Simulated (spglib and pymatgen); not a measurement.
# Rb2S5 structure problem

An unreduced description of a crystal follows.

```
Rb2S5
1.0
    6.79521     0.49707    -0.18483
   -0.32821     5.70969     3.28897
    1.11672    -9.25228    16.17350
Rb S
8 20
Direct
  0.63480   0.65111   0.16642
  0.27083   0.35534   0.33410
  0.41865   0.61192   0.83410
  0.55468   0.15111   0.51758
  0.77083   0.11192   0.84990
  0.91865   0.85534   0.34990
  0.05468   0.31615   0.66642
  0.13480   0.81615   0.01758
  0.05117   0.19045   0.49194
  0.42156   0.82481   0.38202
  0.75677   0.16463   0.20835
  0.92156   0.64245   0.80198
  0.63831   0.77681   0.99194
  0.02058   0.17701   0.15330
  0.76792   0.32481   0.30198
  0.16890   0.67701   0.53070
  0.52058   0.29025   0.03070
  0.26792   0.14245   0.88202
  0.96732   0.48674   0.48101
  0.66890   0.79025   0.65330
  0.13831   0.69045   0.19206
  0.55117   0.27681   0.69206
  0.25677   0.30263   0.97565
  0.22216   0.98674   0.20299
  0.72216   0.48052   0.98101
  0.46732   0.98052   0.70299
  0.43271   0.66463   0.47565
  0.93271   0.80263   0.70835
```

### Question
Find the space group, the conventional cell and the occupied Wyckoff positions.

### Answer
Orthorhombic, point group 222, Pearson symbol oP28; the primitive cell holds 28 atoms. Sites, in one of the equivalent choices of origin:

Space group P2₁2₁2₁ (No. 19); a = 6.597 Å, b = 6.816 Å, c = 18.666 Å, α = 90.00°, β = 90.00°, γ = 90.00°

| atom | site | symmetry | x | y | z |
|---|---|---|---|---|---|
| Rb | 4a | 1 | 0.5825 | 0.2099 | 0.1756 |
| Rb | 4a | 1 | 0.1217 | 0.0739 | 0.4921 |
| S | 4a | 1 | 0.4568 | 0.2064 | 0.3501 |
| S | 4a | 1 | 0.2469 | 0.6226 | 0.1390 |
| S | 4a | 1 | 0.9088 | 0.0768 | 0.0400 |
| S | 4a | 1 | 0.0690 | 0.0880 | 0.1337 |
| S | 4a | 1 | 0.0566 | 0.8242 | 0.1887 |

Structure: Materials Project mp-16911, relaxed with DFT. Analysis: spglib and pymatgen, 0.01 Å.
